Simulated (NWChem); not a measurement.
C$_{2}$H$_{7}$FOSi; SMILES [Si@@H](C)(O)CF

```xyz
12

C     -0.7386    -2.0501     0.2365
Si     0.0404    -0.4613    -0.3765
O      1.6015    -0.3519     0.2510
C     -0.8705     1.0983     0.2467
F     -0.0095     2.1836    -0.0191
H     -0.8001    -2.0631     1.3433
H     -1.7610    -2.1748    -0.1753
H     -0.1368    -2.9251    -0.0825
H      0.0474    -0.4166    -1.8841
H      1.9184     0.5707     0.2392
H     -1.8500     1.2852    -0.2491
H     -1.0550     1.0557     1.3450
```
Atoms are numbered in this order, from 1.

Results from NWChem. Geometry: optimised at PBE-D3(BJ)/def2-SVP. Not confirmed as a minimum by frequencies. Total energies compare along this basis series because the functional is fixed.

| level | basis functions | energy (Ha) | highest occupied level (eV) | orbital gap (eV) | dipole (D) |
|---|---|---|---|---|---|
| PBE0/cc-pVDZ | 109 | -544.6310 | ? | ? | 1.75 |
| PBE0/aug-cc-pVDZ | 182 | -544.6625 | -8.23 | 8.06 | 1.93 |
| PBE0/cc-pVTZ | 252 | -544.7436 | -8.17 | 8.74 | 1.77 |

Question: Fill in the missing entries.

Answer: 
- PBE0/cc-pVDZ, highest occupied level (eV): -7.95
- PBE0/cc-pVDZ, orbital gap (eV): 8.93
